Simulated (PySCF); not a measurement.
Gas-phase reaction: 3 AlH(CH3)2 + 2 C6H6 = 3 AlH + 6 C3H5 (allyl)

Method: PySCF energies plus ideal-gas RRHO corrections (1 bar). S°(298 K) at PBE0/def2-TZVP differs from the NASA 1993 table for C3H5 (allyl) (-17 J/mol/K); whether the harmonic model or the table's entry is off was not settled. † marks an energy on the PBE0/def2-TZVP geometry and frequencies; other levels use their own. 6-31G* has spherical d functions here. Open shells (unrestricted): C3H5 (allyl) (multiplicity 2); the rest are closed-shell singlets. Methyl groups turn as free rotors in AlH(CH3)2. AlH(CH3)2: computed as isolated molecules; such fragments, hydroxides, amides, oligomers or adducts are transient or little studied in the gas. The harmonic model lacks anharmonicity and excited electronic states, which grow with temperature; levels with a mode under 35 cm⁻¹ are left out. Warning, spin contamination: C3H5 (allyl) (HF/6-31G*).

ΔH° and ΔS° at 298 K: HF/6-31G* 1018 kJ, 652 J/K; PBE/def2-SVP 1573 kJ, 640 J/K; PBE/def2-TZVP† 1535 kJ, 639 J/K; LDA/def2-TZVP† 1799 kJ, 639 J/K.

Task: With the heat capacities included, give log10 K (1 bar) at 500, 800, 1400, 1600, 1800 K from HF/6-31G*, PBE/def2-SVP, PBE/def2-TZVP†, LDA/def2-TZVP†.

Result: 
```tsv
T (K)	HF/6-31G*	PBE/def2-SVP	PBE/def2-TZVP†	LDA/def2-TZVP†
500	-72.0	-130.8	-126.8	-154.3
800	-31.7	-68.9	-66.5	-83.7
1400	-2.8	-24.9	-23.4	-33.3
1600	2.0	-17.6	-16.3	-24.9
1800	5.7	-11.9	-10.8	-18.4
```
